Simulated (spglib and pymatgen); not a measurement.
# CaBHO$_{3}$ in P2₁/c

Space group P2₁/c (No. 14); a = 3.598 Å, b = 9.586 Å, c = 8.182 Å, α = γ = 90.00°, β = 111.33°

```json
[
 {"atom": "Ca", "site": "4e", "symmetry": "1", "x": "0.0819", "y": "0.4927", "z": "0.2911"},
 {"atom": "B", "site": "4e", "symmetry": "1", "x": "0.2971", "y": "0.2641", "z": "0.0780"},
 {"atom": "H", "site": "4e", "symmetry": "1", "x": "0.1928", "y": "0.7360", "z": "0.1439"},
 {"atom": "O", "site": "4e", "symmetry": "1", "x": "0.3142", "y": "0.1204", "z": "0.0754"},
 {"atom": "O", "site": "4e", "symmetry": "1", "x": "0.5282", "y": "0.3454", "z": "0.2143"},
 {"atom": "O", "site": "4e", "symmetry": "1", "x": "0.0058", "y": "0.1659", "z": "0.4352"}
]
```

Do the factor-group analysis of the Γ-point phonons.

Point group 2/m, 24 atoms in the primitive cell, 72 modes. Γ = 18Ag + 18Bg + 18Au + 18Bu. Acoustic: Au + 2Bu. IR active: 17Au + 16Bu. Raman active: 18Ag + 18Bg. Silent: none. (Labels as in phonopy's character tables, standard setting.)

Which tensor components does the point group allow?


```
Item                                                                                                        Result
------------------------  ----------------------------------------------------------------------------------------
Point group                                                                                                    2/m
Centre of inversion                                                                                            yes
Chiral (Sohncke) group                                                                                          no
Spontaneous polarisation                                                                                 forbidden
Dielectric tensor                                                       4 independent; non-zero ε11, ε22, ε33, ε13
Piezoelectric tensor                                                                                      all zero
Elastic tensor            13 independent; non-zero C11, C12, C13, C15, C22, C23, C25, C33, C35, C44, C46, C55, C66
```

(Cartesian frame: b along y, a along x; Voigt indices.)

Structure: Materials Project mp-1192226, relaxed with DFT. (spglib and pymatgen; tolerance 0.01 Å.)
